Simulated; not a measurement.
The structure below was handed to an optimiser as a first guess. [GeH3(iBu)]+ (intended: bonds 3 C–C, 1 C–Ge, 9 C–H, 3 Ge–H), flat 2D drawing taken as the geometry.

```xyz
17

Ge     2.6018    -0.1906     0.0000
C      0.9689    -0.3227     0.0000
C     -0.6641    -0.4549     0.0000
C     -2.2970    -0.5870     0.0000
C     -0.7962     1.1781     0.0000
H      4.0933    -0.0699     0.0000
H      2.4811     1.3016     0.0000
H      2.7224    -1.6805     0.0000
H      1.0571    -1.4125     0.0000
H      1.0142     0.7687     0.0000
H     -0.5755    -1.5499     0.0000
H     -3.3820    -0.6748     0.0000
H     -2.2093    -1.6708     0.0000
H     -2.5164     0.4793     0.0000
H     -0.8842     2.2654     0.0000
H     -1.8835     1.2232     0.0000
H      0.2693     1.3973     0.0000
```
Charge +1, spin multiplicity 2.

Problem. What does the optimisation end at, by B3LYP (VWN5)/def2-TZVP, unrestricted as run?

Solution. After 89 energy evaluations the energy has fallen by 511.3 kcal/mol and it ends as a complex of C4H10Ge + H2 (closest contact H12···H14 3.2 Å, total charge +1). Against the intended bonding: No longer counted as bonds: C2–C3 (1.64 → 2.22 Å), C4–H14 (1.09 → 3.46 Å), C5–H16 (1.09 → 4.93 Å). Newly counted as bonds: C2–C5 (2.32 → 1.55 Å), H14–H16 (0.98 → 0.74 Å). The end point (C1): very flat minimum (lowest mode 15 cm⁻¹; its symmetry is not resolved).

Final geometry:
```xyz
17

Ge     3.0832     0.0407     0.1863
C      1.1157    -0.7059     0.1585
C     -0.9743    -0.5287    -0.5775
C     -1.9092    -0.4276     0.4198
C      0.2473     0.2985    -0.6400
H      3.8066    -1.0258     1.0125
H      2.9625     1.4081     0.8601
H      3.4834     0.1015    -1.2883
H      0.8501    -0.7919     1.2114
H      1.2105    -1.6901    -0.2998
H     -1.0904    -1.2945    -1.3375
H     -1.7822     0.2552     1.2520
H     -2.8260    -1.0029     0.3805
H     -4.5476     1.8117     0.5853
H      0.1599     1.2523    -0.1253
H     -4.3994     1.8581    -0.1433
H      0.6099     0.4413    -1.6549
```

Another start of this set ends 26.1 kcal/mol lower at this level (the intended structure, bonds 3 C–C, 1 C–Ge, 9 C–H, 3 Ge–H; C1). At the end point <S²> = 0.76. The run left the plane of its flat start without a push: numerical noise or an electronic solution of lower symmetry broke it. Which piece holds the charge and spin is not read from the run. Distances between the pieces and their soft modes are only loosely converged. Bonds are judged by distance (1.2 times the sum of covalent radii, 1.32 for bridging hydrogen, 1.5 where pieces are held stiffly; atoms across a flat four-ring of two O, N, S or halogen bridges, and doubly bridged s-block atoms, are not joined).
